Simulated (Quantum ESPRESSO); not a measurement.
¹¹⁹Sn Mössbauer quadrupole splitting in SnH₄(NF)₂

```
CELL_PARAMETERS angstrom
      5.42693    -1.65164     0.00000
      5.42693     1.65164     0.00000
     -1.39492     0.00000     4.90593
ATOMIC_POSITIONS crystal
  Sn 0.00000 0.00000 0.00000
  H  0.39084 0.39084 0.56651
  H  0.60916 0.60916 0.43349
  H  0.29797 0.29797 0.77737
  H  0.70203 0.70203 0.22263
  N  0.39178 0.39178 0.76790
  N  0.60822 0.60822 0.23210
  F  0.12030 0.12030 0.75256
  F  0.87970 0.87970 0.24744
```
The cell comes from the Materials Project (a computed structure). It is SnH4(NF)2 in C2/m; whether this form has been observed was not checked. Stability against distortions was not tested. Forces on the atoms reach 0.24 eV/Å at this level.

Cores are frozen. Against all-electron runs on small test molecules, this scheme's |Vzz| missed by −3 to +1 % on H, under 1 % on N, −6 to +4 % (−29 % in KF) on F. Sn had no test against all-electron runs. Spin–orbit coupling is left out, a limit on Sn.

Problem. Which quadrupole splittings follow from PBE PAW (JTH datasets; density from pw.x of a modified build of Quantum ESPRESSO, gradients reconstructed from it by a script) (30 Ha, k-mesh 7×7×5 through Γ), with |Q| = 0.132 barn for the excited I = 3/2 Mössbauer level and E_γ = 23.875 keV? Use Δ = ½|eQVzz|(1 + η²/3)^½ c/E_γ, as seen without magnetic splitting.

Solution. 
| site | Vzz (10²¹ V/m²) | η | Δ (mm/s) |
|---|---|---|---|
| Sn (atom 1) | 14.20 | 0.20 | 1.18 |
